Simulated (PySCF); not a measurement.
Gas-phase reaction: Ge2H6 + i-Si4H10 = 2 H3SiGeH3 + 2 SiH2

Computed with PySCF and rigid-rotor harmonic-oscillator thermochemistry at 1 bar. † marks an energy on the PBE0/def2-TZVP geometry and frequencies; other levels use their own. 6-31G* has spherical d functions here. All species are closed-shell singlets. B3LYP is the form with VWN-RPA correlation. Ge: all electrons, no relativistic terms.

PBE/def2-TZVP† gives ΔH°(298 K) = 482 kJ.

Task: What do M06-2X/def2-TZVP†, PBE0/def2-TZVP, B3LYP/6-31G* give?

Result: M06-2X/def2-TZVP†: 459 kJ; PBE0/def2-TZVP: 495 kJ; B3LYP/6-31G*: 435 kJ. For scale, ΔH°(298 K) is 482 kJ at this level, 452 kJ at ωB97M-V/def2-TZVP†, and runs from 404 to 544 kJ over the 17 levels computed.
